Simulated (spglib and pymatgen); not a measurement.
## CaSnF₆ in Fm-3m

Space group Fm-3m (No. 225); a = 8.438 Å, b = 8.438 Å, c = 8.438 Å, α = 90.00°, β = 90.00°, γ = 90.00°

```json
[
 {"atom": "Ca", "site": "4a", "symmetry": "m-3m", "x": "0.0000", "y": "0.0000", "z": "0.0000"},
 {"atom": "Sn", "site": "4b", "symmetry": "m-3m", "x": "0.5000", "y": "0.5000", "z": "0.5000"},
 {"atom": "F", "site": "24e", "symmetry": "4m.m", "x": "0.0000", "y": "0.0000", "z": "0.2661"}
]
```

The cell is strained by +3 % along [001]; perpendicular directions and fractional coordinates are kept.

Question: Give the symmetry of the changed crystal and its independent sites.

Answer: Tetragonal, point group 4/mmm (order 16, from 48), Pearson symbol tI16. Geometry alone; nothing is said of energy. Sites in one of the equivalent settings:

Space group I4/mmm (No. 139); a = 5.9665 Å, b = 5.9665 Å, c = 8.6910 Å, α = 90.00°, β = 90.00°, γ = 90.00°

| atom | site | symmetry | x | y | z |
|---|---|---|---|---|---|
| Ca | 2a | 4/mmm | 0.0000 | 0.0000 | 0.0000 |
| Sn | 2b | 4/mmm | 0.0000 | 0.0000 | 0.5000 |
| F | 4e | 4mm | 0.0000 | 0.0000 | 0.2661 |
| F | 8h | m.2m | 0.2661 | 0.2661 | 0.0000 |

Structure: Materials Project mp-8224, relaxed with DFT. (spglib and pymatgen; tolerance 0.01 Å.)
